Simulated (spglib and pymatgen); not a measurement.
An unreduced description of a crystal follows.

```xyz
8
Lattice="-2.5445 6.0747 4.3290 -5.0891 0.0000 -4.3290 0.0000 -12.1495 -4.3290" Properties=species:S:1:pos:R:3 pbc="T T T"
Ba    -2.8593    -7.1604    -4.4431
Ba    -5.4038    -1.0856    -4.4431
Ba    -2.8593     1.6468     2.0504
Ba    -5.4038    -4.4279    -2.2786
Ge    -5.4038     2.5485    -0.1141
Ge    -2.8593    -1.9874    -2.2786
Ge    -5.4038    -8.0621    -6.6076
Ge    -2.8593    -3.5262    -0.1141
```

Problem. What is the symmetry of this crystal? Give space group, standard cell and sites.

Solution. Orthorhombic, point group mmm, Pearson symbol oS8; the primitive cell holds 4 atoms. Sites, in one of the equivalent choices of origin:

Space group Cmcm (No. 63); a = 5.089 Å, b = 12.149 Å, c = 4.329 Å, α = β = γ = 90.00°

```json
[
 {"atom": "Ba", "site": "4c", "symmetry": "m2m", "x": "0.0000", "y": "0.1376", "z": "0.7500"},
 {"atom": "Ge", "site": "4c", "symmetry": "m2m", "x": "0.0000", "y": "0.5633", "z": "0.2500"}
]
```

Coordinates from mp-1730 of the Materials Project (computed, not measured). Analysis: spglib and pymatgen, 0.01 Å.
